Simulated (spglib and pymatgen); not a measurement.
# CsSiBiS$_{4}$: a form to analyse

CsSiBiS$_{4}$: monoclinic, a = 9.4975 Å, b = 7.1273 Å, c = 13.1058 Å, α = 90.00°, β = 108.09°, γ = 90.00°.

Question: Compute d for (-1 3 -2) and (3 3 -1) and their interplanar angle.

Answer: d(-1 3 -2) = 2.102 Å, d(3 3 -1) = 1.898 Å, angle between normals 56.2°; both lie in the zone [3 -7 -12].

Question: Compute d for (2 1 -1) and (2 3 -2) and their interplanar angle.

Answer: d(2 1 -1) = 3.948 Å, d(2 3 -2) = 2.085 Å, angle between normals 30.7°; both lie in the zone [124].

Question: Give the spacings of the planes (233) and (2 -1 1) and the angle between them.

Answer: d(233) = 1.775 Å, d(2 -1 1) = 3.405 Å, angle between normals 79.0°; both lie in the zone [3 2 -4].

Structure: Materials Project mp-558426, relaxed with DFT. By spglib and pymatgen, symprec 0.01 Å.
